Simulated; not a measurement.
# Si2MoN4 (monolayer): the gap under strain at three levels, part 2 of 5

Wanted: gap changes of Si2MoN4 (monolayer) under several strains (per length; ions relaxed at each).

A semilocal functional, HSE06 and G0W0, plane waves, PAW. Known limits of the many-body steps: not at the basis limit; coarse mesh for a sheet; no spin-orbit coupling; bindings not settled in the k mesh.

So far. Step 4 (Unstrained: PBE): The gap is indirect, with the least direct gap 0.32 eV higher. Step 5 (Unstrained: G0W0): The gap on the mesh goes from 1.73 eV to 2.60 eV, a correction of +0.88 eV. Between the two edge states, bare exchange in place of the xc potential would open the gap by 5.27 eV, and correlation takes back 4.39 eV.

## (6) Unstrained: excitons

Optical absorption needs the electron-hole interaction, solved here in a basis of vertical transitions on the mesh. The screening is rebuilt for this mesh, statically, with 128 empty bands and 90 eV, which need not match the G0W0 run that gave the shift.

This step: Bethe-Salpeter equation with static RPA screening on PBE, plane waves, PAW; PAW set soft_1.

Contents of input.yaml:

```yaml
crystal:
  lattice:
    - [2.9094834953, 0.0, 0.0]
    - [-1.4547417477, 2.5196866188, 0.0]
    - [0.0, 0.0, 37.2]
  atoms:
    - { symbol: Mo, position: [0.0, 0.0, 0.5] }
    - { symbol: "N", position: [0.3333333333, 0.6666666667, 0.5334989324] }
    - { symbol: "N", position: [0.3333333333, 0.6666666667, 0.4665010676] }
    - { symbol: Si, position: [0.3333333333, 0.6666666667, 0.580480695] }
    - { symbol: Si, position: [0.3333333333, 0.6666666667, 0.419519305] }
    - { symbol: "N", position: [0.6666666667, 0.3333333333, 0.5941355079] }
    - { symbol: "N", position: [0.6666666667, 0.3333333333, 0.4058644921] }
  periodic: [true, true, false]
kpoints:
  mp_grid: { grid: [12, 12, 1] }
hamiltonian:
  xc: pbe
  pseudopotentials: { kind: paw, paw: { folder: soft_1 } }
scf:
  occupations: { method: fixed }
gw:
  n_empty_bands: 128
  ecut_chi: 90
  qp_bands: [v1, c1]
  qp_kpoints: []
  bse:
    transition_bands: [v2, c4]
    qp_source: scissors
    spin: singlet
    broadening: 0.05
    e_max: 5
    de: 0.05
    n_excitons: 12
    scissors: 0.822
```

On the command line:

```
$ dft run input.yaml --threads 2 --pin off --max-ram 92160MiB --backend cuda --events-out ev --progress --plain --runs-dir out --devices 1 --max-vram 13GiB
```

Numbers of over 12 decimals in the logs are rounded to 6 here.

Output:

```text
GPUs: using 1 of 1 available (devices: 1).
[...]
GPU FFT provider: cuFFT
GPU libraries: cuBLAS 13.8.2, cuFFT 12.4.0, cuSOLVER 12.3.4
Crystal: 7 atoms, lattice volume = 272.713 Å³
Basis set: ecut = 420 eV, 5309 PW (Γ)
Bands: 28, of which v1, the nominal top of the filled ones, is band 21 counted from 1 (20 counted from 0)
Symmetry: 12 space group operations
[...]
k-points: 19 of 144 (time reversal used)
[...]
independent-particle ε₂ (isotropic): the first peak in photon energy that reaches 0.5 of the largest value on the photon grid stands at 3.4000 eV
  singlet: D = 1152 transitions (at most N_k N_v N_c = 144·2·4), matrices of 1.77 MB by symmetry, their asymmetry as assembled 8.68e-13
    solver: dense (1152 poles)
    ε₂ (isotropic): the first peak in photon energy that reaches 0.5 of the largest value on the photon grid stands at 2.8000 eV
    lowest excitons Ω (binding E_g − Ω): Ω1 = 2.2547 eV (0.6140 eV) Ω2 = 2.2547 eV (0.6140 eV) Ω3 = 2.7222 eV (0.1465 eV)
[key lines of the parts left out:]
SCF converged after 11 iterations
Free energy (F): -7770.126350 eV
Fermi energy:    -5.351494 eV
```

It took 44 s on 1 × NVIDIA H100 80GB HBM3 (shared by 6 runs) with 2 threads of AMD EPYC 7R13 (Zen 3), shared host; peak memory 2.2 GiB.

Numbers from this step:

```yaml
lowest_singlet_exciton: 2.255 eV
binding_of_the_lowest_state_below_the_direct_gap: 0.6140 eV
first_strong_exciton_over_a_fiftieth_of_the_strongest_listed: 2.255 eV
direct_gap_of_the_transition_levels: 2.869 eV
transitions_in_the_window: 1152
```

The lowest singlet stands at 2.255 eV, 0.614 eV under the least direct gap on its mesh.

## (7) Unstrained: PBE+SOC

Spin-orbit coupling can split or shift the edges; a non-collinear run measures by how much.

This step: DFT, PBE with spin-orbit coupling, plane waves, PAW; PAW set soft_1.

input.yaml, as its differences from that of step 6:

```diff
@@ -15,21 +15,18 @@
 kpoints:
-  mp_grid: { grid: [12, 12, 1] }
+  mp_grid: { grid: [9, 9, 1] }
+  band_path:
+    path: [[0.0, 0.0, 0.0], [0.5, 0.0, 0.0], [0.3333333333, 0.3333333333, 0.0]]
+    npoints: 1
 hamiltonian:
   xc: pbe
-  pseudopotentials: { kind: paw, paw: { folder: soft_1 } }
+  pseudopotentials: { kind: paw_fr, paw: { folder: soft_1 } }
 scf:
-  occupations: { method: fixed }
-gw:
-  n_empty_bands: 128
-  ecut_chi: 90
-  qp_bands: [v1, c1]
-  qp_kpoints: []
-  bse:
-    transition_bands: [v2, c4]
-    qp_source: scissors
-    spin: singlet
-    broadening: 0.05
-    e_max: 5
-    de: 0.05
-    n_excitons: 12
-    scissors: 0.822
+  occupations: { method: fermi_dirac, width: 0.02 }
+  n_extra_bands: 12
+magnetization:
+  noncollinear: true
+  spin_orbit: true
+output:
+  eigenvalues: true
+  forces: true
+  stress: true
```

Output:

```text
[...]
GPUs: using 1 of 1 available (devices: 1).
[...]
non-collinear run that drives no moment, with spin-orbit: no starting moment large enough to seed its density (crystal.atoms[].spin), no starting occupations that ask for one, no magnetisation constraint and no magnetic field, so the semilocal B_xc is pinned to zero
[...]
k-point 1: bands = [... 38 lower, -7.4670, -7.4670, -5.5927, -5.5927, -2.7641, -2.7641, -2.6005, -2.6005, ... 8 higher]
  k-point 2: bands = [... 38 lower, -7.5848, -7.5848, -6.2897, -6.2897, -2.7068, -2.7068, -2.6189, -2.6189, ... 8 higher]
  k-point 11: bands = [... 38 lower, -7.5683, -7.5398, -5.7345, -5.6043, -3.6260, -3.6232, -1.4403, -1.2541, ... 8 higher]
[key lines of the parts left out:]
SCF converged after 10 iterations
Magnetization: |M| = 0.0000 μB,  M = (+0.0000, +0.0000, +0.0000) μB
Free energy (F): -7771.300956 eV
Fermi energy:    -4.494760 eV
P = ½ c Tr σ = -0.0070 N/m
```

Run time: 8.9 s. Hardware: 1 × NVIDIA H100 80GB HBM3 (shared by 6 runs) with 2 threads; peak memory 1 GiB; 13 s of CPU time.

This step gave:

```yaml
gap: 1.725 eV
valence_top_at: Γ
conduction_bottom_at: K
least_direct_gap: 1.978 eV
ionisation_potential_top_face: 5.351 eV
electron_affinity_top_face: 3.626 eV
```

The gap is that of PBE.

## (8) Unstrained: HSE06

HSE06 mixes in a quarter of exact exchange at short range. Exchange couples all pairs of k points, which makes a full band path dear, so levels are read on the mesh and at chosen points.

This step: DFT, HSE06, plane waves, PAW; PAW set soft_1.

input.yaml, as its differences from that of step 7:

```diff
@@ -15,3 +15,3 @@
 kpoints:
-  mp_grid: { grid: [9, 9, 1] }
+  mp_grid: { grid: [6, 6, 1] }
   band_path:
@@ -20,13 +20,12 @@
 hamiltonian:
-  xc: pbe
-  pseudopotentials: { kind: paw_fr, paw: { folder: soft_1 } }
+  xc: hse06
+  pseudopotentials: { kind: paw, paw: { folder: soft_1 } }
 scf:
-  occupations: { method: fermi_dirac, width: 0.02 }
-  n_extra_bands: 12
-magnetization:
-  noncollinear: true
-  spin_orbit: true
+  occupations: { method: fixed }
+  n_extra_bands: 6
 output:
   eigenvalues: true
-  forces: true
-  stress: true
+  write_density: true
+  write_potential: true
+  elf: true
+  volumetric_format: npy
```

Output:

```text
[...]
GPUs: using 1 of 1 available (devices: 1).
[...]
davidson cushion auto → on  (no smearing: the cushion is to keep the highest requested band from converging to the state above it; pin scf.eigensolver.cushion to override)
[...]
GPU FFT provider: cuFFT
GPU libraries: cuBLAS 13.8.2, cuFFT 12.4.0, cuSOLVER 12.3.4
Crystal: 7 atoms, lattice volume = 272.713 Å³
Basis set: ecut = 420 eV, 5309 PW (Γ)
[...]
k-point 0: bands = [... 17 lower, -8.7463, -8.7463, -8.6056, -5.9384, -2.2648, -2.2648, -1.8110, -1.8110, ... 2 higher]
  k-point 1: bands = [... 17 lower, -9.2623, -9.2576, -8.4564, -6.5910, -2.4502, -2.3612, -1.7965, -1.1093, ... 2 higher]
  k-point 2: bands = [... 17 lower, -9.5328, -8.7120, -8.4554, -7.2955, -2.2781, -2.2362, -1.7626, -0.7529, ... 2 higher]
  k-point 6: bands = [... 17 lower, -9.3021, -8.9668, -8.5370, -6.1915, -3.6612, -0.8947, 0.1721, 0.2394, ... 2 higher]
  the weakly bound empty levels are not read free of the cell's end (exact_exchange)
[key lines of the parts left out:]
Free energy (F): -7772.886533 eV
Fermi energy:    -5.938425 eV
```

It took 21 s on 1 × NVIDIA H100 80GB HBM3 (shared by 6 runs) with 2 threads; peak memory 1.6 GiB.

Numbers from this step:

| Quantity | Value |
| --- | --- |
| gap | 2.277 eV |
| valence top at | Γ |
| conduction bottom at | K |
| least direct gap | 2.530 eV |
| ionisation potential (top face) | 5.939 eV |
| electron affinity (top face) | 3.661 eV |

The gap stands +0.55 eV against PBE.

## (9) Biaxial in xy -1.5 %: relaxing the ions

This step: DFT, PBE, plane waves, PAW; PAW set soft_1.

The cell differs from the one that the last finished run ended in (a 2.909 → 2.866 Å, b 2.909 → 2.866 Å).

input.yaml, as its differences from that of step 8:

```diff
@@ -2,4 +2,4 @@
   lattice:
-    - [2.9094834953, 0.0, 0.0]
-    - [-1.4547417477, 2.5196866188, 0.0]
+    - [2.8658412429, 0.0, 0.0]
+    - [-1.4329206215, 2.4818913195, 0.0]
     - [0.0, 0.0, 37.2]
@@ -16,13 +16,10 @@
   mp_grid: { grid: [6, 6, 1] }
-  band_path:
-    path: [[0.0, 0.0, 0.0], [0.5, 0.0, 0.0], [0.3333333333, 0.3333333333, 0.0]]
-    npoints: 1
 hamiltonian:
-  xc: hse06
+  xc: pbe
   pseudopotentials: { kind: paw, paw: { folder: soft_1 } }
 scf:
-  occupations: { method: fixed }
-  n_extra_bands: 6
+  occupations: { method: fermi_dirac, width: 0.02 }
+relax:
+  f_tol: 0.01
 output:
-  eigenvalues: true
   write_density: true
```

Output:

```text
GPUs: using 1 of 1 available (devices: 1).
[...]
GPU FFT provider: cuFFT
GPU libraries: cuBLAS 13.8.2, cuFFT 12.4.0, cuSOLVER 12.3.4
Crystal: 7 atoms, lattice volume = 264.593 Å³
Basis set: ecut = 420 eV, 5177 PW (Γ), exchange–correlation on 40×40×500 points (8 copies of the dense FFT grid, shifted against one another)
Bands: 28, of which v1, the nominal top of the filled ones, is band 21 counted from 1 (20 counted from 0)
[...]
- [-1.432921, 2.481891, 0.0]
    - [0.0, 0.0, 37.2]
  atoms:
    - { symbol: Mo, position: [-4.758098676895717e-17, -5.286776307823467e-17, 0.5] }
    - { symbol: N, position: [0.333333, 0.666667, 0.533837] }
    - { symbol: N, position: [0.333333, 0.666667, 0.466163] }
    - { symbol: Si, position: [0.333333, 0.666667, 0.580744] }
    - { symbol: Si, position: [0.333333, 0.666667, 0.419256] }
    - { symbol: N, position: [0.666667, 0.333333, 0.594899] }
    - { symbol: N, position: [0.666667, 0.333333, 0.405101] }
[key lines of the parts left out:]
SCF converged after 5 iterations
Free energy (F): -7770.051707 eV
Fermi energy:    -4.488742 eV
```

Run time: 10 s. Hardware: 1 × NVIDIA H100 80GB HBM3 (shared by 6 runs) with 2 threads; peak memory 1 GiB.

Step by step:

| step | energy less that of the first step (eV) | largest force component (eV/Å) |
| --- | --- | --- |
| 1 | 0.0000 | 0.3601 |
| 2 | -0.0081 | 0.2141 |
| 3 | -0.0098 | 0.0586 |
| 4 | -0.0099 | 0.0288 |
| 5 | -0.0099 | 0.0003 |

Forces are held to the 12 operations that the run works with; a distortion that breaks them can't arise in this run.

The atoms that moved most (Å):

| atom | dx | dy | dz | length |
| --- | --- | --- | --- | --- |
| N6 | 0.000 | 0.000 | 0.028 | 0.028 |
| N7 | 0.000 | 0.000 | -0.028 | 0.028 |
| N2 | 0.000 | 0.000 | 0.013 | 0.013 |
| N3 | 0.000 | 0.000 | -0.013 | 0.013 |
| Si4 | 0.000 | 0.000 | 0.010 | 0.010 |
| Si5 | 0.000 | 0.000 | -0.010 | 0.010 |

Final coordinates:

```xyz
7
Lattice="2.8658 0.0000 0.0000 -1.4329 2.4819 0.0000 0.0000 0.0000 37.2000" Properties=species:S:1:pos:R:3
Mo    0.0000    0.0000   18.6000
N     0.0000    1.6546   19.8587
N     0.0000    1.6546   17.3413
Si    0.0000    1.6546   21.6037
Si    0.0000    1.6546   15.5963
N     1.4329    0.8273   22.1302
N     1.4329    0.8273   15.0698
```

## (10) Biaxial in xy -1.5 %: PBE

Contents of input.yaml:

```yaml
crystal:
  lattice:
    - [2.8658412429, 0.0, 0.0]
    - [-1.4329206215, 2.4818913195, 0.0]
    - [0.0, 0.0, 37.2]
  atoms:
    - { symbol: Mo, position: [0.0, 0.0, 0.5] }
    - { symbol: "N", position: [0.3333333333, 0.6666666667, 0.533836773] }
    - { symbol: "N", position: [0.3333333333, 0.6666666667, 0.466163227] }
    - { symbol: Si, position: [0.3333333333, 0.6666666667, 0.5807439059] }
    - { symbol: Si, position: [0.3333333333, 0.6666666667, 0.4192560941] }
    - { symbol: "N", position: [0.6666666667, 0.3333333333, 0.594898839] }
    - { symbol: "N", position: [0.6666666667, 0.3333333333, 0.405101161] }
  periodic: [true, true, false]
kpoints:
  mp_grid: { grid: [9, 9, 1] }
  band_path:
    path: [[0.0, 0.0, 0.0], [0.5, 0.0, 0.0], [0.3333333333, 0.3333333333, 0.0]]
    npoints: 1
hamiltonian:
  xc: pbe
  pseudopotentials: { kind: paw, paw: { folder: soft_1 } }
scf:
  occupations: { method: fermi_dirac, width: 0.02 }
  n_extra_bands: 6
output:
  eigenvalues: true
  forces: true
  stress: true
  write_density: true
  write_potential: true
  elf: true
  volumetric_format: npy
```

Output:

```text
[...]
GPUs: using 1 of 1 available (devices: 1).
[...]
GPU FFT provider: cuFFT
GPU libraries: cuBLAS 13.8.2, cuFFT 12.4.0, cuSOLVER 12.3.4
Crystal: 7 atoms, lattice volume = 264.593 Å³
Basis set: ecut = 420 eV, 5177 PW (Γ), exchange–correlation on 40×40×500 points (8 copies of the dense FFT grid, shifted against one another)
[...]
k-point 0: bands = [... 17 lower, -7.8668, -7.8668, -7.8378, -5.5245, -2.5923, -2.5923, -2.1691, -2.1691, ... 2 higher]
  k-point 1: bands = [... 17 lower, -8.2247, -8.1120, -7.5702, -5.7496, -2.7900, -2.6322, -2.2467, -1.8469, ... 2 higher]
  k-point 2: bands = [... 17 lower, -8.6417, -8.4297, -7.7233, -6.4331, -2.7334, -2.6654, -1.9850, -1.1720, ... 2 higher]
  k-point 11: bands = [... 17 lower, -8.4529, -8.0739, -7.6928, -5.7000, -3.4358, -1.3152, -0.4959, -0.2280, ... 2 higher]
[key lines of the parts left out:]
SCF converged after 11 iterations
Free energy (F): -7770.053834 eV
Fermi energy:    -4.487086 eV
P = ½ c Tr σ = 10.9084 N/m
```

The job ended after 5.6 s (1 × NVIDIA H100 80GB HBM3 (shared by 6 runs) with 2 threads; peak memory 0.99 GiB).

Numbers from this step:

```yaml
gap: 2.089 eV
valence_top_at: Γ
conduction_bottom_at: K
least_direct_gap: 2.264 eV
ionisation_potential_top_face: 5.525 eV
electron_affinity_top_face: 3.436 eV
```

The gap is indirect, with the least direct gap 0.18 eV higher.

## (11) Biaxial in xy -1.5 %: G0W0

This step: G0W0 on PBE, plane waves, PAW; PAW set soft_1.

input.yaml, the sections that differ from step 10:

```yaml
kpoints:
  mp_grid: { grid: [9, 9, 1] }
scf:
  occupations: { method: fixed }
gw:
  n_empty_bands: 362
  ecut_chi: 70.0
  qp_bands: [v2, c2]
  qp_kpoints: band_edges
  screening: { model: contour_deformation }
# crystal, hamiltonian: as in step 10
# output: removed
```

Output:

```text
GPUs: using 1 of 1 available (devices: 1).
[...]
GPU FFT provider: cuFFT
GPU libraries: cuBLAS 13.8.2, cuFFT 12.4.0, cuSOLVER 12.3.4
Crystal: 7 atoms, lattice volume = 264.593 Å³
Basis set: ecut = 420 eV, 5177 PW (Γ)
Bands: 28, of which v1, the nominal top of the filled ones, is band 21 counted from 1 (20 counted from 0)
Symmetry: 12 space group operations
[...]
k-points: 12 of 81 (time reversal used)
[...]
1    23     -2.6323   -15.4178    -3.8787   -20.3884  0.7522    -1.5146    -1.5403  root
[...]
11    20     -7.6927   -21.0970     3.2690   -17.2738  0.7579    -8.2529    -8.2469  root
    11    21     -5.7000   -20.8606     1.0203   -19.9830  0.7618    -5.5576    -5.5573  root
    11    22     -3.4358   -17.3720    -3.3190   -21.7047  0.7567    -2.4047    -2.4222  root
    11    23     -1.3152   -15.9677    -5.0671   -22.1153  0.7348    -0.1922    -0.2347  root
[key lines of the parts left out:]
SCF converged after 11 iterations
Free energy (F): -7770.053846 eV
Fermi energy:    -5.524623 eV
```

The job ended after 40 s (1 × NVIDIA H100 80GB HBM3 (shared by 6 runs) with 2 threads; peak memory 1.8 GiB).

This step gave:

- bands summed: 383
- plane waves in the screening matrix: 297
- G0W0 gap on the mesh: 3.020 eV
- k of the valence top: 0, 0, 0
- k of the conduction bottom: 0.3333, 0.3333, 0
- starting gap on the mesh: 2.089 eV
- least direct G0W0 gap on the computed points: 3.135 eV

The gap on the mesh goes from 2.09 eV to 3.02 eV, a correction of +0.93 eV. Between the two edge states, bare exchange in place of the xc potential would open the gap by 5.51 eV, and correlation takes back 4.58 eV.

## (12) Biaxial in xy -1.5 %: excitons

This step: Bethe-Salpeter equation with static RPA screening on PBE, plane waves, PAW; PAW set soft_1.

input.yaml, as its differences from that of step 11:

```diff
@@ -15,3 +15,3 @@
 kpoints:
-  mp_grid: { grid: [9, 9, 1] }
+  mp_grid: { grid: [12, 12, 1] }
 hamiltonian:
@@ -22,6 +22,14 @@
 gw:
-  n_empty_bands: 362
-  ecut_chi: 70.0
-  qp_bands: [v2, c2]
-  qp_kpoints: band_edges
-  screening: { model: contour_deformation }
+  n_empty_bands: 124
+  ecut_chi: 90
+  qp_bands: [v1, c1]
+  qp_kpoints: []
+  bse:
+    transition_bands: [v2, c4]
+    qp_source: scissors
+    spin: singlet
+    broadening: 0.05
+    e_max: 6
+    de: 0.05
+    n_excitons: 12
+    scissors: 0.871
```

Output:

```text
GPUs: using 1 of 1 available (devices: 1).
[...]
GPU FFT provider: cuFFT
GPU libraries: cuBLAS 13.8.2, cuFFT 12.4.0, cuSOLVER 12.3.4
Crystal: 7 atoms, lattice volume = 264.593 Å³
Basis set: ecut = 420 eV, 5177 PW (Γ)
Bands: 28, of which v1, the nominal top of the filled ones, is band 21 counted from 1 (20 counted from 0)
Symmetry: 12 space group operations
[...]
k-points: 19 of 144 (time reversal used)
[...]
k-point 18: bands = [... 17 lower, -8.4532, -8.0740, -7.6929, -5.7003, -3.4360, -1.3155, -0.4962, -0.2282, ... 3 higher]
  ° read free of the cell's end (the report's vacuum.weakly_bound_levels)
--- G₀W₀: static screening alone, 144 q-points, 124 empty bands' worth ---
[...]
no quasiparticle row is asked (gw.qp_kpoints: []): no self-energy is formed
[...]
direct gap over the transition bands E_g = 3.1353 eV
[...]
solver: dense (1152 poles)
[...]
[key lines of the parts left out:]
SCF converged after 11 iterations
Free energy (F): -7770.053969 eV
Fermi energy:    -5.524793 eV
```

The job ended after 36 s (1 × NVIDIA H100 80GB HBM3 (shared by 6 runs) with 2 threads; peak memory 2.2 GiB; 57 s of CPU time).

This step gave:

```
lowest singlet exciton                                         : 2.504 eV
binding of the lowest state below the direct gap               : 0.6318 eV
first strong exciton (over a fiftieth of the strongest listed) : 2.504 eV
direct gap of the transition levels                            : 3.135 eV
transitions in the window                                      : 1152
```

The lowest singlet stands at 2.504 eV, 0.632 eV under the least direct gap on its mesh.

(Continued in part 3 of 5.)

[Paths, hosts, dates, memory and timing lines, banners, echoed tables and standing remarks are left out of the program output.]

[Logs are printed without paths, hosts, clocks, repeated set-up lines and the standing remarks that a program may print on its own settings, such as how far it seeks lower states.]

[Runs of the session that timed out or met a known fault of the program may be left out.]

[Cells called generated may have been cut or substituted from an entry of the Crystallography Open Database or the Materials Project.]

[Hosts, paths, dates, database ids (printed as entryN), source tags and the programs' standing remarks are cut or masked in the printed files.]
